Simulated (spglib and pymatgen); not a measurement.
## TeAsIr structure problem

```
TeAsIr
1.0
    6.20718     0.00000     0.00000
    0.00000     6.20718     0.00000
    0.00000     0.00000     6.20718
Te As Ir
4 4 4
Direct
  0.87850   0.12150   0.62150
  0.62150   0.87850   0.12150
  0.37850   0.37850   0.37850
  0.12150   0.62150   0.87850
  0.12232   0.87768   0.37768
  0.37768   0.12232   0.87768
  0.62232   0.62232   0.62232
  0.87768   0.37768   0.12232
  0.51085   0.48915   0.98915
  0.98915   0.51085   0.48915
  0.01085   0.01085   0.01085
  0.48915   0.98915   0.51085
```

Problem. Compute the reciprocal basis b1, b2, b3 (a_i·b_j = 2π δ_ij).

Solution. rows in 1/Å:
```
1.0122  0.0000  0.0000
0.0000  1.0122  0.0000
0.0000  0.0000  1.0122
```

Zone volume 1.037 Å⁻³.

Problem. How many irreducible k-points remain of a Γ-centred 6×6×6 mesh, with time reversal?

Solution. 24 of 216.

Structure: Materials Project mp-1217272, relaxed with DFT. Analysis: spglib and pymatgen, 0.01 Å.
